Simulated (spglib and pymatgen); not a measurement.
Simulated powder pattern, Co Kα, λ = 1.79026 Å (kinematic, ideal powder, no thermal factors, no anomalous dispersion; the 14 strongest lines at most, above 1 %, up to 2θ = 90°):

```
2θ (°)  I/Imax (%)
------  ----------
38.50          100
55.59           15
69.66           29
82.52          9.1
```

Problem. Pick the candidate that matches the pattern.
A. GeCl4, P2₁/c (No. 14), a = 9.8723 Å, b = 6.5575 Å, c = 9.9798 Å, α = γ = 90.00°, β = 103.31°
B. KCl, Pm-3m (No. 221), a = b = c = 3.8392 Å, α = β = γ = 90.00°
C. KBr, Pm-3m (No. 221), a = b = c = 4.0435 Å, α = β = γ = 90.00°
D. K2S, P6₃/mmc (No. 194), a = b = 5.3027 Å, c = 7.2939 Å, α = β = 90.00°, γ = 120.00°

Solution. B, KCl, Pm-3m (No. 221), a = b = c = 3.8392 Å, α = β = γ = 90.00°

Other candidates: KBr, DFT-relaxed, Materials Project mp-570891; K2S, DFT-relaxed, Materials Project mp-559278; GeCl4, DFT-relaxed, Materials Project mp-30086.

Coordinates from mp-23289 of the Materials Project (computed, not measured). Analysis: spglib and pymatgen, 0.01 Å.
